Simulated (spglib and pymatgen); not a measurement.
```cif
data_Cu6Ga2
_chemical_formula_sum 'Ga2 Cu6'
_space_group_name_H-M_alt 'P63/mmc'
_space_group_IT_number 194
_space_group_name_Hall '-P 6c 2c'
_cell_length_a 5.15739
_cell_length_b 5.15739
_cell_length_c 4.20124
_cell_angle_alpha 90.000
_cell_angle_beta 90.000
_cell_angle_gamma 120.000
loop_
_atom_site_label
_atom_site_type_symbol
_atom_site_symmetry_multiplicity
_atom_site_Wyckoff_symbol
_atom_site_fract_x
_atom_site_fract_y
_atom_site_fract_z
_atom_site_occupancy
Ga1 Ga 2 d 0.66667 0.33333 0.25000 1
Cu1 Cu 6 h 0.16538 0.33077 0.25000 1
```

Problem. Which lines does a powder of this crystal give with Fe Kα radiation (λ = 1.93735 Å)?

Solution. Simulated powder pattern, Fe Kα, λ = 1.93735 Å (kinematic, ideal powder, no thermal factors, no anomalous dispersion; the 30 strongest lines at most, above 1 %, up to 2θ = 90°):

```tsv
2θ (°)	I/Imax (%)	hkl
51.41	25	(2 0 -2 0)
54.92	27	(0002)
58.84	100	(2 0 -2 1)
78.56	14	(2 0 -2 2)
```

Structure: Materials Project mp-865798, relaxed with DFT. Worked out with spglib and pymatgen to 0.01 Å.
